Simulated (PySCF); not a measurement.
Gas-phase reaction: MoO₂(OH)₂ ⇌ MoO₃ + O + 2 H

Computed with PySCF and rigid-rotor harmonic-oscillator thermochemistry at 1 bar. † marks an energy on the PBE0/def2-TZVP geometry and frequencies; other levels use their own. MP2 freezes the core. Open shells (unrestricted): O (multiplicity 3), H (multiplicity 2); the rest are closed-shell singlets. Spin-orbit splitting is ignored; it lowers the true energy and changes the entropy of O. Mo: scalar-relativistic def2 core potential, no spin-orbit coupling. MP2 isn't extrapolated to the basis-set limit. Strong static correlation: MoO₃.

```csv
level,"ΔH°(298 K), kJ"
M06-2X/def2-TZVP†,?
MP2/def2-SVP†,1113
MP2/def2-TZVPP†,?
PBE/def2-SVP,1207
PBE/def2-TZVP†,1199
PBE0/def2-QZVP†,1200
ωB97M-V/def2-TZVP†,?
ωB97X-V/def2-TZVP†,?
```

Question: Fill in the missing entries.

Answer: 
- M06-2X/def2-TZVP†, ΔH°(298 K), kJ: 1221
- MP2/def2-TZVPP†, ΔH°(298 K), kJ: 1169
- ωB97M-V/def2-TZVP†, ΔH°(298 K), kJ: 1220
- ωB97X-V/def2-TZVP†, ΔH°(298 K), kJ: 1215
